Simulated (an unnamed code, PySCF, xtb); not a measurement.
Reaction (SMILES): [SiH3]CC=C(Cl)Cl + 6 [H][H] (H2) -> 3 C (CH4) + 2 Cl (HCl) + [SiH4] (SiH4)
Each molecule is optimised on its own at B3LYP-D3(BJ)/def2-TZVP (unnamed code), one conformer each, not searched for the lowest.

Property: energy of full hydrogenation (enthalpy at 298 K, with B3LYP-D3(BJ) rigid-rotor harmonic-oscillator terms from PySCF), in eV. Correlated levels leave the core frozen unless marked. No spin-orbit coupling. Non-relativistic unless marked X2C. CBS marks a two-point X^-3 extrapolation of the correlation energy; Hartree-Fock from the larger set.

```
level                     program  energy of full hydrogenation (eV)
-----------------  --------------  ---------------------------------
GFN1-xTB                      xtb                              -6.57
HF/cc-pV(D+d)Z            unnamed                              -5.51
PBE-D4/def2-TZVPD  unnamed + dftd4                              -3.76
PBE0/def2-SVP             unnamed                              -4.57
```

**Question.** Predict the CCSD(T)/CBS(cc-pV(T+d)Z,cc-pV(Q+d)Z) result (unnamed code).

**Answer.** -4.10 eV
